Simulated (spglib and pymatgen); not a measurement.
Simulated powder pattern, Cu Kα1, λ = 1.54056 Å (kinematic, ideal powder, no thermal factors, no anomalous dispersion; the 14 strongest lines at most, above 1 %, up to 2θ = 90°):

| 2θ (°) | I/Imax (%) |
|---|---|
| 26.45 | 33 |
| 34.24 | 100 |
| 41.00 | 73 |
| 44.59 | 21 |
| 49.45 | 6.4 |
| 50.68 | 6.5 |
| 54.45 | 27 |
| 62.16 | 7.8 |
| 67.15 | 17 |
| 69.77 | 8.4 |
| 70.36 | 25 |
| 74.68 | 13 |
| 77.19 | 8.5 |
| 88.91 | 8.4 |

Task: Which structure gives this pattern?
A. TmGeAu, P6₃mc (No. 186), a = b = 4.3994 Å, c = 7.1989 Å, α = β = 90.00°, γ = 120.00°
B. TmSnGe, Cmcm (No. 63), a = 4.1911 Å, b = 16.2257 Å, c = 4.0297 Å, α = β = γ = 90.00°
C. TmGaAu, C2/m (No. 12), a = 10.3131 Å, b = 4.4217 Å, c = 6.9805 Å, α = γ = 90.00°, β = 131.45°
D. Tm(NiGe)2, I4/mmm (No. 139), a = b = 4.0078 Å, c = 9.6687 Å, α = β = γ = 90.00°

Result: A, TmGeAu, P6₃mc (No. 186), a = b = 4.3994 Å, c = 7.1989 Å, α = β = 90.00°, γ = 120.00°

Other candidates: TmSnGe, DFT-relaxed, Materials Project mp-1025129; TmGaAu, DFT-relaxed, Materials Project mp-1216663; Tm(NiGe)2, DFT-relaxed, Materials Project mp-4195.

Coordinates from mp-1072888 of the Materials Project (computed, not measured). Analysis: spglib and pymatgen, 0.01 Å.
